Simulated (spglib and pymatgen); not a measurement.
# Zr₅Sb₃Ru in P6₃/mcm

Space group P6₃/mcm (No. 193); a = b = 8.7319 Å, c = 5.8996 Å, α = β = 90.00°, γ = 120.00°

```json
[
 {"atom": "Zr", "site": "4d", "symmetry": "3.2", "x": "0.3333", "y": "0.6667", "z": "0.0000"},
 {"atom": "Zr", "site": "6g", "symmetry": "m2m", "x": "0.2559", "y": "0.2559", "z": "0.7500"},
 {"atom": "Sb", "site": "6g", "symmetry": "m2m", "x": "0.3936", "y": "0.3936", "z": "0.2500"},
 {"atom": "Ru", "site": "2b", "symmetry": "-3.m", "x": "0.0000", "y": "0.0000", "z": "0.0000"}
]
```

### Question
Expand the sites to the full conventional cell.

### Answer
18 atoms, in fractional coordinates:

```csv
atom,x,y,z
Zr,0.3333,0.6667,0.0000
Zr,0.3333,0.6667,0.5000
Zr,0.6667,0.3333,0.0000
Zr,0.6667,0.3333,0.5000
Zr,0.0000,0.2559,0.2500
Zr,0.0000,0.7441,0.7500
Zr,0.2559,0.0000,0.2500
Zr,0.2559,0.2559,0.7500
Zr,0.7441,0.0000,0.7500
Zr,0.7441,0.7441,0.2500
Sb,0.0000,0.3936,0.7500
Sb,0.0000,0.6064,0.2500
Sb,0.3936,0.0000,0.7500
Sb,0.3936,0.3936,0.2500
Sb,0.6064,0.0000,0.2500
Sb,0.6064,0.6064,0.7500
Ru,0.0000,0.0000,0.0000
Ru,0.0000,0.0000,0.5000
```

The structure is the DFT-relaxed one (GGA, GGA+U or r2SCAN) of Materials Project entry mp-1190262. Analysis: spglib and pymatgen, 0.01 Å.
